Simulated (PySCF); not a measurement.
C2H2, neutral, multiplicity 1. Atoms are numbered in the order given.

```xyz
4

C      0.0000     0.0000    -0.4747
C      0.0000     0.0000     0.8158
H      0.0000    -0.9401    -1.0233
H      0.0000     0.9401    -1.0233
```
Charge 0, spin multiplicity 1.

Geometry optimised at PBE0-D3(BJ)/def2-TZVPD. The isomer is the one that the SMILES or the coordinates give; other isomers of the formula were not compared.

The numbers are results of CAM-B3LYP/def2-TZVPD in PySCF, not measurements.

The molecule is in vacuum.

Computed frontier levels, gap, dipole moment and polarisability:
```json
{
 "highest_occupied_level": "-10.07 eV",
 "lowest_empty_level": "-1.48 eV",
 "orbital_gap": "8.60 eV",
 "dipole_moment": "0.523 e·Å",
 "quadrupole, principal values (traceless, Buckingham form, about the centre of nuclear charge)": "-1.97, -1.90, 3.87 D·Å",
 "mean_static_polarisability": "24.2 bohr³ (3.59 Å³)",
 "polarisability_principal_values": "20.4, 22.2, 30.1 bohr³"
}
```
